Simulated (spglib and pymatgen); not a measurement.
**EuGaSi: one structure**

An unreduced description of a crystal follows.

```
CELL_PARAMETERS angstrom
     -2.07351     3.59142     4.48570
      2.07351    -3.59142     4.48570
      2.07351     3.59142    -4.48570
ATOMIC_POSITIONS crystal
  Eu 0.98988 0.62534 0.55787
  Eu 0.48988 0.12534 0.55787
  Ga 0.57321 0.87534 0.89120
  Ga 0.07321 0.37534 0.89120
  Si 0.90654 0.87534 0.22453
  Si 0.40654 0.37534 0.22453
```

Problem. Reduce this cell to its standard setting and name the space group.

Solution. Hexagonal, point group -6m2, Pearson symbol hP3; the primitive cell holds 3 atoms. Sites, in one of the equivalent choices of origin:

Space group P-6m2 (No. 187); a = 4.1470 Å, b = 4.1470 Å, c = 4.4857 Å, α = 90.00°, β = 90.00°, γ = 120.00°

```json
[
 {"atom": "Eu", "site": "1a", "symmetry": "-6m2", "x": "0.0000", "y": "0.0000", "z": "0.0000"},
 {"atom": "Ga", "site": "1d", "symmetry": "-6m2", "x": "0.3333", "y": "0.6667", "z": "0.5000"},
 {"atom": "Si", "site": "1f", "symmetry": "-6m2", "x": "0.6667", "y": "0.3333", "z": "0.5000"}
]
```

Structure: Materials Project mp-1225124, relaxed with DFT. (spglib and pymatgen; tolerance 0.01 Å.)
